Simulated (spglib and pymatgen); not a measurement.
```yaml
crystal:
  lattice:
    - [4.59969, 0.00000, 0.00000]
    - [0.00000, 2.29881, 8.72569]
    - [0.00000, -2.29881, 8.72569]
  atoms:
    - { symbol: Nd, position: [0.00000, 0.89495, 0.89495] }
    - { symbol: Nd, position: [0.50000, 0.10358, 0.10358] }
    - { symbol: Sn, position: [0.00000, 0.54243, 0.54243] }
    - { symbol: Sn, position: [0.50000, 0.43325, 0.43325] }
    - { symbol: Sn, position: [0.00000, 0.26101, 0.26101] }
    - { symbol: Sn, position: [0.50000, 0.76028, 0.76028] }
    - { symbol: Rh, position: [0.00000, 0.68950, 0.68950] }
```

Question: Compute the reciprocal basis b1, b2, b3 (a_i·b_j = 2π δ_ij).

Answer: rows in 1/Å:
```
 1.3660   0.0000   0.0000
 0.0000   1.3666   0.3600
 0.0000  -1.3666   0.3600
```

Zone volume 1.344 Å⁻³.

Question: Reduce the Γ-centred 7×8×8 Monkhorst–Pack mesh by symmetry and time reversal: how many points are left?

Answer: 84 of 448.

Coordinates from mp-1220309 of the Materials Project (computed, not measured). Worked out with spglib and pymatgen to 0.01 Å.
